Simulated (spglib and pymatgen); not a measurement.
Total pair distribution g(r) of the ideal crystal, all pairs weighted alike, broadened by a Gaussian of σ = 0.08 Å:

```json
[
 {"r (Å)": "1.2", "g(r)": "0.00"},
 {"r (Å)": "1.3", "g(r)": "0.01"},
 {"r (Å)": "1.4", "g(r)": "0.28"},
 {"r (Å)": "1.5", "g(r)": "1.27"},
 {"r (Å)": "1.6", "g(r)": "1.21"},
 {"r (Å)": "1.7", "g(r)": "0.25"},
 {"r (Å)": "1.8", "g(r)": "0.01"},
 {"r (Å)": "1.9", "g(r)": "0.00"},
 {"r (Å)": "2.0", "g(r)": "0.00"},
 {"r (Å)": "2.1", "g(r)": "0.02"},
 {"r (Å)": "2.2", "g(r)": "0.43"},
 {"r (Å)": "2.3", "g(r)": "2.13"},
 {"r (Å)": "2.4", "g(r)": "2.78"},
 {"r (Å)": "2.5", "g(r)": "1.99"},
 {"r (Å)": "2.6", "g(r)": "1.42"},
 {"r (Å)": "2.7", "g(r)": "0.71"},
 {"r (Å)": "2.8", "g(r)": "0.60"},
 {"r (Å)": "2.9", "g(r)": "1.04"},
 {"r (Å)": "3.0", "g(r)": "1.12"},
 {"r (Å)": "3.1", "g(r)": "0.61"},
 {"r (Å)": "3.2", "g(r)": "0.50"},
 {"r (Å)": "3.3", "g(r)": "0.69"},
 {"r (Å)": "3.4", "g(r)": "0.96"},
 {"r (Å)": "3.5", "g(r)": "1.19"},
 {"r (Å)": "3.6", "g(r)": "1.24"},
 {"r (Å)": "3.7", "g(r)": "0.95"},
 {"r (Å)": "3.8", "g(r)": "1.05"},
 {"r (Å)": "3.9", "g(r)": "1.40"},
 {"r (Å)": "4.0", "g(r)": "1.13"},
 {"r (Å)": "4.1", "g(r)": "1.17"},
 {"r (Å)": "4.2", "g(r)": "1.15"},
 {"r (Å)": "4.3", "g(r)": "0.86"},
 {"r (Å)": "4.4", "g(r)": "0.87"},
 {"r (Å)": "4.5", "g(r)": "0.81"},
 {"r (Å)": "4.6", "g(r)": "1.09"},
 {"r (Å)": "4.7", "g(r)": "1.15"},
 {"r (Å)": "4.8", "g(r)": "1.05"},
 {"r (Å)": "4.9", "g(r)": "0.99"},
 {"r (Å)": "5.0", "g(r)": "0.81"},
 {"r (Å)": "5.1", "g(r)": "0.62"},
 {"r (Å)": "5.2", "g(r)": "0.47"},
 {"r (Å)": "5.3", "g(r)": "0.93"},
 {"r (Å)": "5.4", "g(r)": "1.38"},
 {"r (Å)": "5.5", "g(r)": "0.93"},
 {"r (Å)": "5.6", "g(r)": "0.57"},
 {"r (Å)": "5.7", "g(r)": "0.74"},
 {"r (Å)": "5.8", "g(r)": "1.24"},
 {"r (Å)": "5.9", "g(r)": "1.42"},
 {"r (Å)": "6.0", "g(r)": "1.34"}
]
```

### Question
Which structure gives this pair distribution?
A) Nd4PClO8, Pmn2₁ (No. 31), a = 13.1044 Å, b = 5.8702 Å, c = 5.8424 Å, α = β = γ = 90.00°
B) K3Nd(PO4)2, P2₁/m (No. 11), a = 7.5787 Å, b = 5.7444 Å, c = 9.6428 Å, α = γ = 90.00°, β = 91.02°
C) NdP3H6O12, P-6 (No. 174), a = b = 6.7965 Å, c = 6.0891 Å, α = β = 90.00°, γ = 120.00°
D) Nd3Si2ClO8, C2/c (No. 15), a = 14.1173 Å, b = 6.3948 Å, c = 8.7468 Å, α = γ = 90.00°, β = 98.36°

### Answer
A, Nd4PClO8, Pmn2₁ (No. 31), a = 13.1044 Å, b = 5.8702 Å, c = 5.8424 Å, α = β = γ = 90.00°

Other candidates: K3Nd(PO4)2, DFT-relaxed, Materials Project mp-17187; NdP3H6O12, DFT-relaxed, Materials Project mp-1191473; Nd3Si2ClO8, DFT-relaxed, Materials Project mp-560830.

The structure is the DFT-relaxed one (GGA, GGA+U or r2SCAN) of Materials Project entry mp-1194344. (spglib and pymatgen; tolerance 0.01 Å.)
